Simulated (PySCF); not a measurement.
Gas-phase reaction: InH₃ + 2 InCl ⇌ 3 InH + Cl₂

Energies from PySCF (xtb for GFN2), thermal terms from the rigid-rotor harmonic-oscillator model, ideal gas at 1 bar. † marks an energy on the PBE0/def2-TZVP geometry and frequencies; other levels use their own. CCSD(T) freezes the core. All species are closed-shell singlets. In: scalar-relativistic def2 core potential, no spin-orbit coupling. InH₃, InH: computed as isolated molecules; such fragments, hydroxides, amides, oligomers or adducts are transient or little studied in the gas. CCSD(T) isn't extrapolated to the basis-set limit; its ΔH°(298 K) is 559.9 kJ in def2-SVP and 565.2 kJ in def2-TZVPP. The harmonic model lacks anharmonicity and excited electronic states, which grow with temperature; levels with a mode under 35 cm⁻¹ are left out.

ΔH° and ΔS° at 298 K: BLYP/def2-TZVP† 522 kJ, 120 J/K; CCSD(T)/def2-SVP† 560 kJ, 120 J/K; CCSD(T)/def2-TZVPP† 565 kJ, 120 J/K; GFN2-xTB 440 kJ, 122 J/K.

Q: With the heat capacities included, give log10 K (1 bar) at 500, 800, 1600, 1800, 2500 K from BLYP/def2-TZVP†, CCSD(T)/def2-SVP†, CCSD(T)/def2-TZVPP†, GFN2-xTB.

A: 
```tsv
T (K)	BLYP/def2-TZVP†	CCSD(T)/def2-SVP†	CCSD(T)/def2-TZVPP†	GFN2-xTB
500	-48.3	-52.2	-52.8	-39.6
800	-27.8	-30.3	-30.6	-22.3
1600	-10.8	-12.0	-12.2	-8.0
1800	-8.9	-10.0	-10.2	-6.4
2500	-4.8	-5.5	-5.7	-2.9
```
